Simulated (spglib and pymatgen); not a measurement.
# Y6CoBi2 in P-62m

Space group P-62m (No. 189); a = b = 8.4213 Å, c = 4.1170 Å, α = β = 90.00°, γ = 120.00°

```tsv
atom	site	symmetry	x	y	z
Y	3f	m2m	0.0000	0.2321	0.0000
Y	3g	m2m	0.3948	0.3948	0.5000
Co	1b	-62m	0.0000	0.0000	0.5000
Bi	2c	-6..	0.3333	0.6667	0.0000
```

All Co atoms are moved by 0.15 Å along [110], the rest is kept.

### Question
Give the symmetry of the changed crystal and its independent sites.

### Answer
Orthorhombic, point group mm2 (order 4, from 12), Pearson symbol oS18. Geometry alone; nothing is said of energy. Sites in one of the equivalent settings:

Space group Amm2 (No. 38); a = 4.1170 Å, b = 14.5862 Å, c = 8.4213 Å, α = β = γ = 90.00°

```json
[
 {"atom": "Y", "site": "4d", "symmetry": "m..", "x": "0.0000", "y": "0.1160", "z": "0.1160"},
 {"atom": "Y", "site": "2a", "symmetry": "mm2", "x": "0.0000", "y": "0.0000", "z": "0.7679"},
 {"atom": "Y", "site": "4e", "symmetry": "m..", "x": "0.5000", "y": "0.3026", "z": "0.3026"},
 {"atom": "Y", "site": "2b", "symmetry": "mm2", "x": "0.5000", "y": "0.5000", "z": "0.8948"},
 {"atom": "Co", "site": "2b", "symmetry": "mm2", "x": "0.5000", "y": "0.5000", "z": "0.5178"},
 {"atom": "Bi", "site": "4d", "symmetry": "m..", "x": "0.0000", "y": "0.3333", "z": "0.0000"}
]
```

Structure: Materials Project mp-30921, relaxed with DFT. (spglib and pymatgen; tolerance 0.01 Å.)
